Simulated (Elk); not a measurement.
# Several settings converged on Os (P-3m1, 2 atoms in the cell)

```
CELL_PARAMETERS angstrom
      1.35817    -2.35243     0.00000
      1.35817     2.35243     0.00000
      0.00000     0.00000     4.29840
ATOMIC_POSITIONS crystal
  Os 0.33333 0.66667 0.26163
  Os 0.66667 0.33333 0.75000
```

Base method: PBE, all-electron FP-LAPW, Elk's shipped species files, default APW+lo basis (Elk).

Base settings: xctype = 20; swidth = 0.00367493 Ha; ngridk = 5 5 3; rmtscf = 0.83; maxscl = 100.

**The setting gmaxvr**

The mesh stays at the base's, so the ladder's end is converged at best in this setting alone.

```tsv
gmaxvr	free energy less the last step's (meV/atom)
8 1/bohr	1.94
10 1/bohr	1.60
14 1/bohr	0.95
16 1/bohr	0.78
20 1/bohr	0.28
24 1/bohr	0.00
```

Coarsest gmaxvr that holds the free energy within 0.5 meV/atom: not settled: the last two steps still differ by 0.28 meV/atom, over half the tolerance, so the ladder does not show it.

**The setting lmaxo**

The mesh stays at the base's, so the ladder's end is converged at best in this setting alone.

| lmaxo | free energy less the last step's (meV/atom) |
|---|---|
| 3 | 19.58 |
| 4 | 23.42 |
| 5 | 7.26 |
| 7 | 0.92 |
| 8 | 0.00 |

Coarsest lmaxo that holds the free energy within 5 meV/atom of the last step, with all finer ones: 7; the step before is off by 7.3 meV/atom.

On the base run: the starting cell has typed, rounded lattice constants, without a prior relaxation at this level. Its lattice was rescaled by up to half a per cent. One atom was moved a little off its site on purpose. Spin polarisation is off. Values depend on the basis (sphere radii, cutoffs, local orbitals), which need not be converged. Without a gap this mesh is coarse (it stands for a supercell whose shortest vector is 13 Å).
